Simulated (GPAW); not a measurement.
Band structure of Ge3Pd (P1, 4 atoms in the cell).

```
CELL_PARAMETERS angstrom
      4.14202     0.00000     0.00000
      0.00000     4.14202     0.00000
      0.00000     0.00000     4.14202
ATOMIC_POSITIONS crystal
  Ge 0.00127 0.49998 0.50067
  Ge 0.50090 0.99991 0.50202
  Ge 0.50431 0.49968 0.00060
  Pd 0.99351 0.00042 0.99671
```

Level of theory: PBEsol, GPAW PAW datasets PBEsol (made by gpaw-setup) (plane waves; GPAW).

Settings: mode = pw; ecut = 600 eV; xc = PBEsol; kpts = 5 5 5; mesh shift (steps) = 0 0 0; occupations.name = methfessel-paxton; occupations.width = 0.272 eV; occupations.order = 0; nbands = -10; symmetry.symmorphic = false; symmetry.tolerance = 0.0005; maxiter = 150; bandpath_npoints = 40.

The starting cell comes from a database of computed structures (which also holds hypothetical and non-ambient phases and stackings), without a prior relaxation at this level. Its atoms were displaced at random from the sites of space group no. 221. Spin polarisation is off.

Levels in eV from the Fermi level, bands 11 to 18:
```
point     11     12     13     14     15     16    17    18
-----  -----  -----  -----  -----  -----  -----  ----  ----
Γ      -2.44  -2.44  -1.35  -1.34   1.01   3.20  3.20  3.20
X      -2.18  -0.11  -0.11   0.18   0.19   0.55  1.01  2.91
M      -1.89  -1.86   0.06   0.28   1.16   1.16  2.66  2.66
R      -2.08  -2.08  -1.36  -1.36  -1.36  -0.15  7.66  7.66
```

Bands cross the Fermi level along this path, so the cell is metallic at this level.
